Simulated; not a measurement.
Input:

Input for the program:
```yaml
crystal:
  periodic: [false, false, false]
  atoms:
    - {symbol: Gd, position_ang: [-0.02747416, 0.05657930, 0.13040107]}
    - {symbol: F, position_ang: [-1.62017219, -1.15327483, -0.22197293]}
    - {symbol: F, position_ang: [0.08330896, 1.67572891, -1.09053426]}
    - {symbol: F, position_ang: [1.73223505, -0.92479575, 0.38521069]}
basis:
  gaussian:
    orbitals: def2-TZVP
hamiltonian:
  xc: {name: B97M-V}
magnetization: {spin_polarized: true, initial_magnetization: 7}
output: {forces: true}
```

Problem. Which total energy does the run end on?

Solution. -1064.90760 Eh (B97M-V/def2-TZVP). The basis has 186 functions.

The spin state was set by rule; other spins were not relaxed.
